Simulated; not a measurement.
Input for the program: R-SVWN5/def2-TZVPP on CH4BBrO (SMILES COBBr), a point of a torsion scan.

Input for the program:
```yaml
crystal:
  periodic: [false, false, false]
  atoms:
    - {symbol: C, position_ang: [-1.19131544, 0.01793499, 0.10301774]}
    - {symbol: O, position_ang: [0.09787329, -0.29249568, -0.33418489]}
    - {symbol: B, position_ang: [1.32389280, -0.37364907, 0.12407347]}
    - {symbol: Br, position_ang: [2.17946782, -2.05423910, -0.02442978]}
    - {symbol: H, position_ang: [-1.18778999, 0.87643462, 0.78392255]}
    - {symbol: H, position_ang: [-1.60819618, -0.85338376, 0.61499976]}
    - {symbol: H, position_ang: [-1.80242550, 0.24949650, -0.77099927]}
    - {symbol: H, position_ang: [1.90798680, 0.49136233, 0.68076764]}
basis:
  gaussian:
    orbitals: def2-TZVPP
hamiltonian:
  xc: {name: SVWN5}
scf: {lower_state_search: off}
```

The head of its log:

```
WARN dft: RAYON_NUM_THREADS=1 ignored (pool sized by the plan → 1); use --threads N
Functional definition: SVWN5
these checks for a lower state are left out or cut short: stability, starts, cluster_reference, orbital_swaps, neighbouring_geometries, increment
integrals: 0.10 GiB planned
1112 factors; their error is unknown
mean field: 0.76 GiB planned
mean field evaluation 1: about -73736.6786 eV, gradient 6.6e1 eV
mean field evaluation 2: about -73696.2182 eV, gradient 1.5e2 eV
```

Task: Predict the final total energy.

Result: -2710.1085 hartree.
